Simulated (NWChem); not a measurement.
System: C3H8OSi; SMILES OC1([SiH3])CC1

```xyz
13

O      1.5544     0.6173     0.0620
C      0.1767     0.2957    -0.0051
Si    -0.1740    -1.5638     0.0091
C     -0.7075     1.2492     0.7646
C     -0.7326     1.2720    -0.7428
H      1.9441     0.3638    -0.7962
H     -1.6523    -1.8248    -0.1267
H      0.5413    -2.2071    -1.1526
H      0.3297    -2.1923     1.2790
H     -1.5761     0.8538     1.3149
H     -0.1682     2.0634     1.2733
H     -1.6190     0.8884    -1.2735
H     -0.2183     2.1088    -1.2413
```
Atoms are numbered in this order, from 1.

Results from NWChem. All runs use the structure optimised with PBE-D3(BJ)/def2-SVP. Total energies compare along this basis series because the functional is fixed.

| level | basis functions | energy (Ha) | highest occupied level (eV) | orbital gap (eV) | dipole (D) |
|---|---|---|---|---|---|
| B3LYP/3-21G | 65 | -481.1937 | -6.59 | 7.81 | 1.39 |
| B3LYP/pcseg-1 | 114 | -483.7744 | -7.12 | ___ | 1.30 |
| B3LYP/aug-pcseg-1 | 191 | -483.7884 | -7.20 | 6.73 | 1.27 |
| B3LYP/pcseg-2 | 266 | -483.9197 | -7.19 | 7.14 | 1.29 |
| B3LYP/def2-TZVPP | 278 | -483.9131 | -7.15 | 7.39 | 1.25 |

Task: What belongs in the gaps?

Result: 
- B3LYP/pcseg-1, orbital gap (eV): 7.54
